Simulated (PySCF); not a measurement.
Precursor series Sc N(CH3)2-Br. Gas-phase values, no solvent. One relaxed conformer stands for each flexible species; it need not be the lowest.

All values below come from B3LYP-D3(BJ)/def2-TZVP // PBE-D3(BJ)/def2-SVP (PySCF). B3LYP has the VWN-RPA correlation part, as in Gaussian. 

| species | mean distance from the central atom to its bonded neighbours (Å) | charge on the central atom (meta-Löwdin) (e) |
|---|---|---|
| 1 of 3 N(CH3)2 replaced by Br | 2.465 | 1.16 |
| 2 of 3 N(CH3)2 replaced by Br ([Sc(N(CH3)2)(Br)2]) | 2.575 | 1.20 |
| 3 of 3 N(CH3)2 replaced by Br | 2.425 | 1.23 |
